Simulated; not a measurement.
Unnamed-code run on K₂ScInCl₆ (P1, 10 atoms in the cell): self-consistent single point.

Method: PBE0, default PAW files made with PBE (plane waves; the unnamed code).

```
CELL_PARAMETERS angstrom
      0.00000     5.51180     5.51180
      5.51180     0.00000     5.51180
      5.51180     5.51180     0.00000
ATOMIC_POSITIONS crystal
  K  0.74187 0.75417 0.75224
  K  0.25100 0.26646 0.24553
  Sc 0.97920 0.00605 0.00613
  In 0.50151 0.49340 0.50356
  Cl 0.77287 0.21357 0.23930
  Cl 0.23650 0.76998 0.78365
  Cl 0.23427 0.76364 0.21146
  Cl 0.79141 0.21378 0.76508
  Cl 0.21814 0.24921 0.76566
  Cl 0.77323 0.76973 0.22739
```

Reference input (self-consistent single point, DFT, HSE06, plane waves, default PAW files made with PBE): basis.ecutwfc = 420 eV; kpoints.mp_grid.grid = 2 2 2; hamiltonian.xc = hse06; hamiltonian.pseudopotentials = {kind: paw} (the program's default PAW files); scf.occupations.method = gaussian; scf.occupations.width = 0.01 eV. This run's input differs from it in these lines:

Input for the unnamed code:
```diff
@@ -22,3 +22,3 @@
 hamiltonian:
-  xc: hse06
+  xc: pbe0
   pseudopotentials: { kind: paw }
```

Output, abridged:

```
   [... inner SCF lines left out ...]
SCF 1 stopped early in 3 iterations: F = -17303.843429 eV  dr2 = 5.57e-4
Functional: x = 0.75 pbe(κ = 0.804, μ = 0.2195149727645171) + 0.25 exact, c = pbe(β = 0.06672455060314922)
Exchange kernel: α = 0.2500, full range, Wigner–Seitz truncation, v(0) = 6687.2334 eV·Å³, q-mesh 2×2×2, nearest image of the exchange supercell L = 15.59 Å, …
SCF 2 stopped early in 7 iterations: F = -17315.524153 eV  dr2 = 3.50e-6
hybrid outer 1: dexx = +3.069e-2 eV, tail = 4.31e-5 eV
Exchange kernel: α = 0.2500, full range, Wigner–Seitz truncation, v(0) = 6687.2334 eV·Å³, q-mesh 2×2×2, nearest image of the exchange supercell L = 15.59 Å, …
SCF 3 converged in 5 iterations: F = -17315.523978 eV  dr2 = 1.76e-9
hybrid outer 2: dexx = +1.022e-6 eV, tail = 2.17e-8 eV, Δε = 2.08e-3 eV (about 5.08e-5 eV left of the loop's levels), ΔF = 3.50e-3 eV/Å (tail 4.73e-4)
hybrid SCF converged: 2 outer / 12 inner (+3 warm-up), last move |dexx| = 1.02e-6 eV, tail = 2.17e-8 eV
Stability not checked (fock_operator)
Free energy (F): -17315.523979 eV
Frozen-core exchange: fock
Internal energy: -17315.523979 eV  (E = F + TS)
E sigma→0 (E₀):  -17315.523979 eV
Fermi energy:    3.765020 eV
--- Forces (eV/Å), atoms counted from 1 ---
  atom   1  K      0.01196830    -0.02312566    -0.02327370
  atom   2  K      0.07211592    -0.02504030     0.02939438
  atom   3  Sc    -0.62531273     1.01240472     0.58784465
  atom   4  In     0.22039853    -0.22171764    -0.06276656
   [... lines left out ...]
  atom  10  Cl     0.01709899    -0.08124351     0.03256500
--- Stress (GPa, compression-positive) ---
       -0.113607       0.247085       0.040087
        0.247085       0.202317       0.107366
        0.040087       0.107366      -0.380546
  P = ⅓ Tr σ = -0.0973 GPa (-0.973 kbar)
  The stress holds the Pulay correction. Without it, at fixed plane waves, as pw.x and ABINIT print it: P = -0.1050 GPa
```

The run converged, with 15 iterations in all over 3 SCF loops. Against the reference run the pressure hardly changes (-0.07 to -0.10 GPa), the largest force hardly changes (1.325 to 1.327 eV/Å) and the gap on the mesh goes from 3.537 to 4.266 eV.

The starting cell comes from a database of computed structures (which also holds hypothetical and non-ambient phases and stackings), without a prior relaxation at this level. Its atoms were displaced at random from the sites of space group no. 225. Forces in this geometry exceed 1 eV/Å. The unnamed code's pressure includes its estimate of the finite-basis (Pulay) stress.

Cost on one core of a shared machine: roughly 2 min.
